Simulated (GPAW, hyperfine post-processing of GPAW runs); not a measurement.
# Reading the 7Li spectrum of LiNi2O2F

Calculated values: DFT, revPBE+U, plane-wave PAW, GPAW setups, collinear spin, scalar-relativistic (GPAW), contact and point-dipole shifts scaled to 320 K with Θ = 0 K (a pure Curie law); spin-only moments, above the ordering temperature.

```cif
data_structure
_symmetry_space_group_name_H-M 'P 1'
_symmetry_Int_Tables_number 1
_cell_length_a 2.9600
_cell_length_b 2.9600
_cell_length_c 12.5771
_cell_angle_alpha 90.000
_cell_angle_beta 90.000
_cell_angle_gamma 90.000
_cell_volume 110.19
loop_
_atom_site_label
_atom_site_type_symbol
_atom_site_fract_x
_atom_site_fract_y
_atom_site_fract_z
_atom_site_occupancy
Ni1 Ni 0.50000 0.00000 0.25030 1
Ni2 Ni 0.00000 0.50000 0.08465 1
Ni3 Ni 0.50000 0.00000 0.91535 1
Ni4 Ni 0.00000 0.50000 0.74970 1
F5 F 0.00000 0.50000 0.57812 1
F6 F 0.50000 0.00000 0.42189 1
O7 O 0.00000 0.50000 0.25284 1
O8 O 0.50000 0.00000 0.08394 1
O9 O 0.00000 0.50000 0.91606 1
O10 O 0.50000 0.00000 0.74716 1
Li11 Li 0.50000 0.00000 0.58370 1
Li12 Li 0.00000 0.50000 0.41630 1
```

7Li MAS at 9.4 T (155.6 MHz), 20 kHz, 320 K; contact and dipolar shift alone, no orbital or quadrupolar part; lines under 1.5 % of the strongest are left out. Lines of the NMR spectrum (strongest = 100):

```
position (ppm)  intensity
        -663.4        3.6
        -534.8         13
        -406.3         52
        -277.7        100
        -149.1         76
         -20.5         53
         108.0         17
         236.6         30
         365.2         38
         493.8         28
         622.3         22
         750.9         32
         879.5         14
        1008.0         27
        1136.6         27
        1265.2         23
        1393.8         14
        1522.3        6.8
        1650.9        2.8
```

**Question.** Which lines are isotropic ones rather than spinning sidebands, and which Li atoms give them?

Sidebands are spaced by 129 ppm (the spinning rate over the resonance of 155.6 MHz). An isotropic line need not be the tallest: it is the area-weighted centre of its own family of sidebands, and the one that stays put when the rate is changed. Isotropic shifts: 237 ppm for atom 11 and the 1 atom equivalent to it (6 Ni through links of 88 to 91° (8) and 180° (2)), reduced anisotropy 1298 ppm.

Measured cost of this study's runs, whether or not they are used above (GPAW, SCF, LiNi2O2F, 12 atoms, k-mesh 6×6×2), all on 4 MPI ranks of Arm Neoverse V1, shared host:

| level | cutoff | runs | wall time |
| --- | --- | --- | --- |
| revPBE+U, spin-polarised | 500 eV | 5 | 84 s to 3.4 min each |
| revPBE, spin-polarised | 500 eV | 1 | 1.8 min |
| LDA+U, spin-polarised | 500 eV | 1 | 1.8 min |
| revPBE+U, spin-polarised | 650 eV | 1 | 3.1 min |

[Logs are printed without paths, hosts, clocks, repeated set-up lines and the standing remarks that a program may print on its own settings, such as how far it seeks lower states.]

[Hosts, paths, dates, database ids (printed as entryN), source tags and the programs' standing remarks are cut or masked in the printed files.]
